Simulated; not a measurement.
## Screening in LiH (Fm-3m)

How strongly does LiH (Fm-3m) screen? Routes: perturbation theory, a sum over states and the RPA step of G0W0.

Method: linear response on PBE, plane waves, PAW.

Most raw output is cut from this account.

The database entry behind the starting cell differs from later determinations by our own check (the deuteride, about 0.2 % short), so it need not match the best structure at ambient conditions.

### Step 1. The starting structure

Symmetry: Fm-3m, No. 225, cubic system. Conventional cell: a = 4.074 Å, b = 4.074 Å, c = 4.074 Å, α = 90.00°, β = 90.00°, γ = 90.00°. Nearest to Li lie 6 H at 2.04 Å. Nearest to H lie 6 Li at 2.04 Å. Farther neighbours are not listed.

As a file:

```cif
data_structure
_symmetry_space_group_name_H-M 'P 1'
_symmetry_Int_Tables_number 1
_cell_length_a 2.8804
_cell_length_b 2.8804
_cell_length_c 2.8804
_cell_angle_alpha 60.000
_cell_angle_beta 60.000
_cell_angle_gamma 60.000
_cell_volume 16.90
loop_
_atom_site_label
_atom_site_type_symbol
_atom_site_fract_x
_atom_site_fract_y
_atom_site_fract_z
_atom_site_occupancy
Li1 Li 0.00000 0.00000 0.00000 1
H2 H 0.50000 0.50000 0.50000 1
```

The cell and positions come from the Crystallography Open Database and are kept as given unless a step says otherwise. The default PAW set here is soft_2. Its files were made with PBE.

### Step 2. Response to a homogeneous field

ε∞ sets how strongly the crystal screens. Perturbation theory gives it with local fields and without a sum over empty bands.

This step: dielectric response by perturbation theory, PBE, plane waves, PAW.

Contents of input.yaml:

```yaml
crystal:
  lattice:
    - [0.0, 2.03675, 2.03675]
    - [2.03675, 0.0, 2.03675]
    - [2.03675, 2.03675, 0.0]
  atoms:
    - { symbol: Li, position: [0.0, 0.0, 0.0] }
    - { symbol: H, position: [0.5, 0.5, 0.5] }
kpoints:
  mp_grid: { grid: [8, 8, 8] }
hamiltonian:
  xc: pbe
scf:
  occupations: { method: fixed }
dielectric: {}
```

On the command line:

```sh
> dft run input.yaml --threads 3 --pin off --max-ram 92160MiB --backend cuda --events-out ev --progress --plain --runs-dir out --devices 1 --max-vram 13GiB  # rebuilt from the run's record
```

Run time: 8.2 s. Hardware: 1 × NVIDIA H100 80GB HBM3 (shared by 6 runs) with 3 threads of AMD EPYC 7R13 (Zen 3), shared host; peak memory 0.99 GiB.

This step gave:

```
stated error of ε∞ : 0.019
```

One over ε∞ averages 0.23, near the quarter of exact exchange in PBE0.

High-frequency dielectric tensor:

```
4.29 0.00 0.00
0.00 4.29 0.00
0.00 0.00 4.29
```

Born effective charge (e), principal values of the symmetric part by kind of site:

```
atom  atoms with these values    low  middle   high   mean
 Li1                        1   1.02    1.02   1.02   1.02
  H2                        1  -1.02   -1.02  -1.02  -1.02
```

In full for H2:

```
-1.02  0.00  0.00
 0.00 -1.02  0.00
 0.00  0.00 -1.02
```

### Step 3. Independent-particle spectrum

The independent-particle spectrum shows where the oscillator strength lies, before excitons and local fields.

This step: independent-particle optics on PBE, plane waves, PAW.

input.yaml, the sections that differ from step 2:

```yaml
kpoints:
  mp_grid: { grid: [10, 10, 10] }
scf:
  occupations: { method: fixed }
  n_extra_bands: 12
output:
  optics: { e_range: [0, 25], de: 0.1, sigma: 0.2 }
# crystal, hamiltonian: as in step 2
# dielectric: removed
```

The job ended after 6.2 s (1 × NVIDIA H100 80GB HBM3 (shared by 6 runs) with 3 threads; peak memory 0.95 GiB; 10 s of CPU time).

Numbers from this step:

```
ε∞ without local fields (xx, yy, zz)                                   : 4.351, 4.351, 4.351
electrons in the f-sum (xx, yy, zz)                                    : 2.914, 2.914, 2.914
bands in the explicit sum (the static value is completed to all bands) : 14
```

The sum gives ε∞ = 4.35 without local fields.

Independent particles, no local fields, Gaussian width 0.2 eV. ε₂, xx=yy=zz against photon energy; read off at these points:

```
photon energy (eV)  ε₂, xx=yy=zz
              2.50        1.4e-4
              3.00         0.914
              3.50          3.74
              4.00          4.11
              4.50          4.08
              5.00          4.07
              5.50          4.41
              6.00          5.11
              6.50          5.95
              7.00          6.75
              7.10          6.78
              7.50          5.07
              8.00          3.94
              8.50          2.82
              9.00          2.07
              9.50          1.56
             10.00          1.20
             10.50         0.975
             11.00          1.03
             11.50          1.08
             12.00         0.982
             12.50         0.794
             13.00         0.648
             13.50         0.532
             14.00         0.439
             14.50         0.364
             15.00         0.303
             15.50         0.253
             16.00         0.215
             16.50         0.192
             17.00         0.177
             17.50         0.166
             18.00         0.148
             18.50         0.125
             19.00         0.106
             19.50        0.0916
             20.00        0.0800
             20.50        0.0708
             21.00        0.0650
             21.50        0.0695
             22.00        0.0737
             22.50        0.0852
             23.00        0.0579
             23.50        0.0447
             24.00        0.0625
             24.50        0.0599
             25.00        0.0428
```

Independent particles, no local fields, Gaussian width 0.2 eV. Loss function, xx=yy=zz against photon energy; read off at these points:

photon energy (eV), loss function, xx=yy=zz and a bar:
```
        2       0.00 
        3       0.02 
        4       0.10 #
        5       0.13 #
        6       0.13 #
        7       0.15 #
        8       0.22 ##
        9       0.33 ###
       10       0.57 ######
       11       0.92 #########
       12       0.93 #########
       13       1.39 ##############
       14       2.24 ######################
       15       3.00 ##############################
       16       2.12 #####################
       17       1.15 ############
       18       0.76 ########
       19       0.43 ####
       20       0.26 ###
       21       0.17 ##
       22       0.17 ##
       23       0.13 #
       24       0.12 #
       25       0.08 #
```

### Step 4. RPA screening from the G0W0 run

Now the one-shot GW correction: screening in the RPA, then the self-energy of the levels asked for.

This step: G0W0 on PBE, plane waves, PAW.

input.yaml, the sections that differ from step 3:

```yaml
kpoints:
  mp_grid: { grid: [6, 6, 6] }
scf:
  occupations: { method: fixed }
gw:
  n_empty_bands: 108
  ecut_chi: 200.0
  qp_bands: [v2, c2]
  qp_kpoints: band_edges
  screening: { model: contour_deformation }
# crystal, hamiltonian: as in step 3
# output: removed
```

It took 15 s on 1 × NVIDIA H100 80GB HBM3 (shared by 6 runs) with 3 threads; peak memory 1 GiB.

Numbers from this step:

| Property | Result |
| --- | --- |
| bands summed | 110 |
| RPA ε∞ on this mesh (eigenvalues) | 4.185, 4.185, 4.185 |
| plane waves in the screening matrix | 113 |
| G0W0 gap on the mesh | 4.885 eV |
| k of the valence top | 0, -0.5, -0.5 |
| k of the conduction bottom | 0, -0.5, -0.5 |
| starting gap on the mesh | 3.018 eV |
| least direct G0W0 gap on the computed points | 4.885 eV |

The gap on the mesh goes from 3.02 eV to 4.89 eV, a correction of +1.87 eV. Between the two edge states, bare exchange in place of the xc potential would open the gap by 7.32 eV, and correlation takes back 5.45 eV.

Mean over the mesh in bins of 0.25 1/Å. The static inverse dielectric function, diagonal by length of q+G:

```
length of q+G (Å⁻¹)  static inverse dielectric function, diagonal
               0.47                                         0.318
               0.81                                         0.398
               1.26                                         0.512
               1.52                                         0.573
               1.76                                         0.630
               2.02                                         0.685
               2.54                                         0.786
               2.75                                         0.822
               3.01                                         0.862
               3.50                                         0.914
               3.75                                         0.932
               4.01                                         0.945
               4.23                                         0.955
               4.75                                         0.970
               5.01                                         0.975
               5.26                                         0.979
               5.74                                         0.985
               5.99                                         0.987
               6.26                                         0.989
               6.52                                         0.991
               6.99                                         0.994
               7.18                                         0.995
```

### Step 5. The values together

Times are wall times on 1 × NVIDIA H100 80GB HBM3 (shared by 6 runs) with 3 threads of AMD EPYC 7R13 (Zen 3), shared host, good to a factor of about two.

```
                                          method                             mesh  ε∞, low  middle  high  mean   time
perturbation theory (local fields and xc kernel)  8×8×8 (response on 1000 points)     4.29    4.29  4.29  4.29  8.2 s
               sum over states (no local fields)                         10×10×10     4.35    4.35  4.35  4.35  6.2 s
           RPA with local fields, on the GW mesh                            6×6×6     4.19    4.19  4.19  4.19   15 s
```

### Step 6. Results

```yaml
perturbation_theory_local_fields_and_xc_kernel: 4.29, 4.29, 4.29
sum_over_states_no_local_fields: 4.35, 4.35, 4.35
rpa_with_local_fields_on_the_gw_mesh: 4.19, 4.19, 4.19
```

**Reading.** Mean Born effective charge: Li1 1.02, H2 -1.02 e. The ε₂, xx=yy=zz has its highest peak at 7.1 eV. The loss function, xx=yy=zz has its highest peak at 15 eV. The sum without local fields gives 4.35 in the mean against 4.29 by perturbation theory; local fields lower ε∞ and the xc kernel gives part of it back, though the sum also carries the error of its own mesh. The RPA values on the 6×6×6 mesh average 0.97 times those of perturbation theory (means 4.19 and 4.29). Without the xc kernel RPA should lie a little lower, and the mean does, by little. PBE usually puts the gap too low, which tends to raise ε∞. Ions are clamped, so the lattice part of the static constant is not in these numbers.

[Paths, hosts, dates, memory and timing lines, banners, echoed tables and standing remarks are left out of the program output.]

[Logs are printed without paths, hosts, clocks, repeated set-up lines and the standing remarks that a program may print on its own settings, such as how far it seeks lower states.]

[Runs of the session that timed out or met a known fault of the program may be left out.]

[Cells called generated may have been cut or substituted from an entry of the Crystallography Open Database or the Materials Project.]

[Hosts, paths, dates, database ids (printed as entryN), source tags and the programs' standing remarks are cut or masked in the printed files.]
